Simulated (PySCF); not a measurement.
Gas-phase reaction: CH₃CHO (ethanal) + C₃H₈ ⇌ C₂H₅OH + C₃H₆ (cyclic)

Method: PySCF energies (xtb for GFN2) plus ideal-gas RRHO corrections (1 bar). 'Table' is the NASA 1993 thermochemical table (part measured, part estimated). † marks an energy on the PBE0/def2-TZVP geometry and frequencies; other levels use their own. All species are closed-shell singlets. B3LYP is the form with VWN-RPA correlation.

```
level               ΔH°(298 K), kJ
------------------  --------------
table                         89.2
B3LYP/def2-TZVP†                 ?
GFN2-xTB                         ?
r2SCAN/def2-TZVP†             93.4
LDA/def2-TZVP†                70.7
ωB97M-V/def2-TZVP†               ?
```

Problem. What belongs in the gaps?

Solution. 
- B3LYP/def2-TZVP†, ΔH°(298 K), kJ: 104.6
- GFN2-xTB, ΔH°(298 K), kJ: 41.5
- ωB97M-V/def2-TZVP†, ΔH°(298 K), kJ: 91.5
